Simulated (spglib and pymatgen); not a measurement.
## VPt: a form to analyse

A powder of VPt is tetragonal.

Simulated powder pattern, Cu Kα, λ = 1.54184 Å (kinematic, ideal powder, no thermal factors, no anomalous dispersion; the 18 strongest lines at most, above 1 %, up to 2θ = 90°):

```json
[
 {"2θ (°)": "22.85", "I/Imax (%)": "37"},
 {"2θ (°)": "33.36", "I/Imax (%)": "30"},
 {"2θ (°)": "40.81", "I/Imax (%)": "100"},
 {"2θ (°)": "46.67", "I/Imax (%)": "17"},
 {"2θ (°)": "47.89", "I/Imax (%)": "32"},
 {"2θ (°)": "53.69", "I/Imax (%)": "17"},
 {"2θ (°)": "58.57", "I/Imax (%)": "13"},
 {"2θ (°)": "69.10", "I/Imax (%)": "21"},
 {"2θ (°)": "70.06", "I/Imax (%)": "10"},
 {"2θ (°)": "72.90", "I/Imax (%)": "1.8"},
 {"2θ (°)": "74.77", "I/Imax (%)": "6.8"},
 {"2θ (°)": "79.84", "I/Imax (%)": "5.8"},
 {"2θ (°)": "82.57", "I/Imax (%)": "13"},
 {"2θ (°)": "84.38", "I/Imax (%)": "25"},
 {"2θ (°)": "88.43", "I/Imax (%)": "11"}
]
```

Index the lines and give the lattice centring and cell parameters.

Centring P, a = b = 2.6863 Å, c = 3.8926 Å, α = β = γ = 90.00°. Lines: 22.85° (001), 33.36° (100), 40.81° (101), 46.67° (002), 47.89° (110), 53.69° (111), 58.57° (102), 69.10° (112), 70.06° (200), 72.90° (003), 74.77° (201), 79.84° (210), 82.57° (103), 84.38° (211), 88.43° (202). The structure behind the pattern has space group P4/mmm (No. 123); the lines alone need not fix it.

Structure: Materials Project mp-2678, relaxed with DFT. Analysis: spglib and pymatgen, 0.01 Å.
